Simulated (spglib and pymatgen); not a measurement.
Space group P-62m (No. 189); a = b = 10.314 Å, c = 6.585 Å, α = β = 90.00°, γ = 120.00°

```json
[
 {"atom": "Ta", "site": "6k", "symmetry": "m..", "x": "0.2604", "y": "0.4527", "z": "0.5000"},
 {"atom": "Ta", "site": "6j", "symmetry": "m..", "x": "0.2595", "y": "0.4723", "z": "0.0000"},
 {"atom": "Ta", "site": "6i", "symmetry": "..m", "x": "0.5433", "y": "0.5433", "z": "0.2491"},
 {"atom": "Co", "site": "4h", "symmetry": "3..", "x": "0.3333", "y": "0.6667", "z": "0.2799"},
 {"atom": "S", "site": "6i", "symmetry": "..m", "x": "0.2973", "y": "0.2973", "z": "0.2383"},
 {"atom": "S", "site": "3g", "symmetry": "m2m", "x": "0.7263", "y": "0.7263", "z": "0.5000"},
 {"atom": "S", "site": "3f", "symmetry": "m2m", "x": "0.0000", "y": "0.2747", "z": "0.0000"}
]
```

Primitive lattice vectors (Å):
```
10.3143   0.0000   0.0000
-5.1571   8.9324   0.0000
 0.0000   0.0000   6.5850
```

Q: Give the reciprocal lattice vectors (with 2π) and the volume of the Brillouin zone.

A: rows in 1/Å:
```
0.6092  0.3517  0.0000
0.0000  0.7034  0.0000
0.0000  0.0000  0.9542
```

Zone volume 0.4089 Å⁻³.

Q: Reduce the Γ-centred 4×4×4 Monkhorst–Pack mesh by symmetry and time reversal: how many points are left?

A: 12 of 64.

Q: Give a standard band path and its points in this reciprocal basis.

A: Several could match; the one computed here: the path of Hinuma et al. (seekpath, lattice type hP2): Γ–M, M–K, K–Γ, Γ–A, A–L, L–H, H–A, L–M, H–K.

```json
[
 {"point": "Γ", "k1": "0.0000", "k2": "0.0000", "k3": "0.0000"},
 {"point": "M", "k1": "0.5000", "k2": "0.0000", "k3": "0.0000"},
 {"point": "K", "k1": "0.3333", "k2": "0.3333", "k3": "0.0000"},
 {"point": "A", "k1": "0.0000", "k2": "0.0000", "k3": "0.5000"},
 {"point": "L", "k1": "0.5000", "k2": "0.0000", "k3": "0.5000"},
 {"point": "H", "k1": "0.3333", "k2": "0.3333", "k3": "0.5000"}
]
```

The structure is the DFT-relaxed one (GGA, GGA+U or r2SCAN) of Materials Project entry mp-29580. By spglib and pymatgen, symprec 0.01 Å.
